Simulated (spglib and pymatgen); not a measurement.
```cif
data_Na24O24Sb8
_chemical_formula_sum 'Na24 Sb8 O24'
_space_group_name_H-M_alt 'I-43m'
_space_group_IT_number 217
_space_group_name_Hall 'I -4 2 3'
_cell_length_a 9.44182
_cell_length_b 9.44182
_cell_length_c 9.44182
_cell_angle_alpha 90.000
_cell_angle_beta 90.000
_cell_angle_gamma 90.000
loop_
_atom_site_label
_atom_site_type_symbol
_atom_site_symmetry_multiplicity
_atom_site_Wyckoff_symbol
_atom_site_fract_x
_atom_site_fract_y
_atom_site_fract_z
_atom_site_occupancy
Na1 Na 24 g 0.12157 0.12157 0.39878 1
Sb1 Sb 8 c 0.35513 0.35513 0.35513 1
O1 O 24 g 0.14823 0.36991 0.36991 1
```

Q: With the formal charges Na +1, Sb +3, O -2, give the electrostatic site potentials and the Ewald energy per formula unit.

A: Ewald energy -120.56 eV per Na3SbO3 (-11633 kJ/mol). Potentials: Na (24g) -14.44 V, Sb (8c) -26.31 V, O (24g) 19.81 V (zero of potential: the cell average). This is the point-charge term alone, without repulsion, polarisation or covalency.

Structure: Materials Project mp-8076, relaxed with DFT. Analysis: spglib and pymatgen, 0.01 Å.
